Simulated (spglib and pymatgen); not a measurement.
Ag₅PSeO₄ in P4/nmm

Space group P4/nmm, origin choice 1 (No. 129); a = 6.985 Å, b = 6.985 Å, c = 7.364 Å, α = 90.00°, β = 90.00°, γ = 90.00°

| atom | site | symmetry | x | y | z |
|---|---|---|---|---|---|
| Ag | 8j | ..m | 0.2193 | 0.2807 | 0.1957 |
| Ag | 2c | 4mm | 0.0000 | 0.5000 | 0.4697 |
| P | 2b | -4m2 | 0.5000 | 0.5000 | 0.5000 |
| Se | 2c | 4mm | 0.0000 | 0.5000 | 0.0005 |
| O | 8i | .m. | 0.1837 | 0.0000 | 0.3768 |

The cell is strained by -3 % along [001]; perpendicular directions and fractional coordinates are kept.

**Question.** Which space group has the crystal after this change?

**Answer.** Tetragonal, point group 4/mmm (order 16, from 16), Pearson symbol tP22. Sites in one of the equivalent settings:

Space group P4/nmm, origin choice 1 (No. 129); a = b = 6.985 Å, c = 7.143 Å, α = β = γ = 90.00°

| atom | site | symmetry | x | y | z |
|---|---|---|---|---|---|
| Ag | 8j | ..m | 0.2193 | 0.2807 | 0.1957 |
| Ag | 2c | 4mm | 0.0000 | 0.5000 | 0.4697 |
| P | 2b | -4m2 | 0.5000 | 0.5000 | 0.5000 |
| Se | 2c | 4mm | 0.0000 | 0.5000 | 0.0005 |
| O | 8i | .m. | 0.1837 | 0.0000 | 0.3768 |

Structure: Materials Project mp-1191916, relaxed with DFT. (spglib and pymatgen; tolerance 0.01 Å.)
